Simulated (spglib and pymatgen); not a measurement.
```yaml
crystal:
  lattice:
    - [0.00000, 4.78664, 4.78664]
    - [4.78664, 0.00000, 4.78664]
    - [4.78664, 4.78664, 0.00000]
  atoms:
    - { symbol: Rb, position: [0.75000, 0.75000, 0.75000] }
    - { symbol: Rb, position: [0.25000, 0.25000, 0.25000] }
    - { symbol: Rb, position: [0.50000, 0.50000, 0.50000] }
    - { symbol: Sb, position: [0.00000, 0.00000, 0.00000] }
    - { symbol: F, position: [0.77285, 0.22715, 0.22715] }
    - { symbol: F, position: [0.22715, 0.77285, 0.77285] }
    - { symbol: F, position: [0.22715, 0.77285, 0.22715] }
    - { symbol: F, position: [0.77285, 0.22715, 0.77285] }
    - { symbol: F, position: [0.22715, 0.22715, 0.77285] }
    - { symbol: F, position: [0.77285, 0.77285, 0.22715] }
```

Compute the reciprocal basis b1, b2, b3 (a_i·b_j = 2π δ_ij).

rows in 1/Å:
```
-0.6563   0.6563   0.6563
 0.6563  -0.6563   0.6563
 0.6563   0.6563  -0.6563
```

Zone volume 1.131 Å⁻³.

Reduce the Γ-centred 4×4×4 Monkhorst–Pack mesh by symmetry and time reversal: how many points are left?

8 of 64.

Give a standard band path and its points in this reciprocal basis.

Several could match; the one computed here: the path of Hinuma et al. (seekpath, lattice type cF2): Γ–X, X–U, K–Γ, Γ–L, L–W, W–X.

```csv
point,k1,k2,k3
Γ,0.0000,0.0000,0.0000
X,0.5000,0.0000,0.5000
U,0.6250,0.2500,0.6250
K,0.3750,0.3750,0.7500
L,0.5000,0.5000,0.5000
W,0.5000,0.2500,0.7500
```

Structure: Materials Project mp-1113923, relaxed with DFT. By spglib and pymatgen, symprec 0.01 Å.
